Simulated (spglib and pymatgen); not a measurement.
# TiTeSe: a form to analyse

A powder of TiTeSe is trigonal.

Simulated powder pattern, Fe Kα, λ = 1.93735 Å (kinematic, ideal powder, no thermal factors, no anomalous dispersion; the 18 strongest lines at most, above 1 %, up to 2θ = 90°):

```csv
2θ (°),I/Imax (%)
16.79,19
33.96,18
35.34,8.4
39.37,100
49.82,36
51.95,1.1
63.43,24
64.40,24
66.13,2.9
71.46,5.0
73.94,13
74.75,1.1
77.27,15
82.32,3.2
84.70,8.1
86.36,1.6
```

Q: What lattice and cell parameters give these lines?

A: Centring P, a = b = 3.6851 Å, c = 6.6348 Å, α = β = 90.00°, γ = 120.00°. Lines: 16.79° (0001), 33.96° (0002), 35.34° (1 0 -1 0), 39.37° (1 0 -1 1)+(0 1 -1 1), 49.82° (1 0 -1 2)+(0 1 -1 2), 51.95° (0003), 63.43° (1 1 -2 0), 64.40° (0 1 -1 3)+(1 0 -1 3), 66.13° (1 1 -2 1), 71.46° (0004), 73.94° (1 1 -2 2), 74.75° (2 0 -2 0), 77.27° (0 2 -2 1)+(2 0 -2 1), 82.32° (1 0 -1 4)+(0 1 -1 4), 84.70° (0 2 -2 2)+(2 0 -2 2), 86.36° (1 1 -2 3). The structure behind the pattern has space group P3m1 (No. 156); the lines alone need not fix it.

The structure is the DFT-relaxed one (GGA, GGA+U or r2SCAN) of Materials Project entry mp-1216648. By spglib and pymatgen, symprec 0.01 Å.
